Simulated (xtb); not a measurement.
C3H3BO3, SMILES OB1C(C(=C)O1)=O. All values are semi-empirical tight-binding results from xtb (GFN2-xTB unless named), good for trends rather than for accurate numbers. Geometry: GFN2-xTB. The structure was generated by enumeration, and PubChem lists no compound with its InChIKey, so it may never have been made. Other conformers were not sampled.

Computed properties:
The point group as xtb finds it is Cs and the orbital gap is 2.32 eV. The dipole moment is 1.26 D, the zero-point energy comes out as 38.6 kcal/mol and the G − E(el) at 298.15 K (modified RRHO) is 19.4 kcal/mol. The static polarisability (D4 model) is 55.7 bohr³, the solvation energy, GFN2-xTB/ALPB(water) is -7.6 kcal/mol and the solvation energy, GFN2-xTB/ALPB(thf) is -11.7 kcal/mol.

Computed IR lines (harmonic; lines under 4 % of the strongest left out, lines within 3 cm⁻¹ merged):
ν (cm⁻¹): 222 (w), 557 (m), 697 (w), 713 (w), 855 (w), 875 (w), 888 (m), 922 (m), 1097 (m), 1171 (m), 1354 (w), 1414 (vs), 1715 (w), 1817 (s), 3625 (w) (against the strongest line: vs over 80 %, s over 45 %, m over 15 %, w over 4 %, vw less)
